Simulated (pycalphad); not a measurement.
All values are pycalphad results on the COST 507 light-alloy database (1999) (1 atm), not direct measurements. The data set is of 1999 and partly superseded. Amounts are mole fractions of atoms.

Give the equilibrium state of Al-24.25Sn-16.14Zn (wt.%) at 227 °C.

fcc, fraction 0.899, with 0.02 Sn, 17.0 Zn wt.%; liquid, fraction 0.097, with 87.9 Sn, 11.6 Zn wt.%; hcp (Zn), fraction 0.004, with 0.14 Sn, 99.48 Zn wt.%.

Give the equilibrium state of Al-24.25Sn-16.14Zn (wt.%) at 507 °C.

fcc, fraction 0.785, with 0.36 Sn, 12.0 Zn wt.%; liquid, fraction 0.215, with 61.3 Sn, 22.6 Zn wt.%.
